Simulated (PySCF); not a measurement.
Gas-phase reaction: Ga₂F₆ + 4 H₂ → 2 GaH + 6 HF

Energies from PySCF, thermal terms from the rigid-rotor harmonic-oscillator model, ideal gas at 1 bar. † marks an energy on the PBE0/def2-TZVP geometry and frequencies. CCSD(T) freezes the core. All species are closed-shell singlets. B3LYP is the form with VWN-RPA correlation. Ga: all electrons, no relativistic terms. Ga₂F₆, GaH: computed as isolated molecules; such fragments, hydroxides, amides, oligomers or adducts are transient or little studied in the gas. CCSD(T) isn't extrapolated to the basis-set limit. The harmonic model lacks anharmonicity and excited electronic states, which grow with temperature; levels with a mode under 35 cm⁻¹ are left out. Soft modes under 120 cm⁻¹ make the harmonic entropy rough for Ga₂F₆.

ΔH° and ΔS° at 298 K: B3LYP/def2-TZVP† 732 kJ, 491 J/K; BLYP/def2-TZVP† 714 kJ, 491 J/K; CCSD(T)/def2-SVP† 870 kJ, 491 J/K.

With the heat capacities included, give log10 K (1 bar) at 500, 600, 800, 2000, 2500 K from B3LYP/def2-TZVP†, BLYP/def2-TZVP†, CCSD(T)/def2-SVP†.


| T (K) | B3LYP/def2-TZVP† | BLYP/def2-TZVP† | CCSD(T)/def2-SVP† |
|---|---|---|---|
| 500 | -51.0 | -49.2 | -65.5 |
| 600 | -38.5 | -36.9 | -50.5 |
| 800 | -22.9 | -21.7 | -31.9 |
| 2000 | 4.1 | 4.6 | 0.5 |
| 2500 | 7.5 | 7.8 | 4.6 |
